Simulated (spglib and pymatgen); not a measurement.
Simulated powder pattern, Fe Kα, λ = 1.93735 Å (kinematic, ideal powder, no thermal factors, no anomalous dispersion; the 14 strongest lines at most, above 1 %, up to 2θ = 90°):

```tsv
2θ (°)	I/Imax (%)
31.17	18
38.19	2.9
42.97	100
48.55	1.6
55.46	44
59.74	8.1
61.58	3.9
65.00	2.7
68.92	7.5
72.62	23
85.93	19
87.54	1.6
```

Task: To which candidate does the pattern belong?
A. EuZnGe, P6₃/mmc (No. 194), a = b = 4.2801 Å, c = 8.6623 Å, α = β = 90.00°, γ = 120.00°
B. ErZnGe, P6₃/mmc (No. 194), a = b = 4.1637 Å, c = 15.5610 Å, α = β = 90.00°, γ = 120.00°
C. Na2ZnGe, Cmcm (No. 63), a = 9.1160 Å, b = 7.3668 Å, c = 5.4327 Å, α = β = γ = 90.00°
D. ErZnGa, P6₃/mmc (No. 194), a = b = 4.4071 Å, c = 7.0780 Å, α = β = 90.00°, γ = 120.00°

Result: B, ErZnGe, P6₃/mmc (No. 194), a = b = 4.1637 Å, c = 15.5610 Å, α = β = 90.00°, γ = 120.00°

Other candidates: Na2ZnGe, DFT-relaxed, Materials Project mp-13520; EuZnGe, DFT-relaxed, Materials Project mp-9873; ErZnGa, DFT-relaxed, Materials Project mp-1018690.

Structure: Materials Project mp-1212934, relaxed with DFT. Worked out with spglib and pymatgen to 0.01 Å.
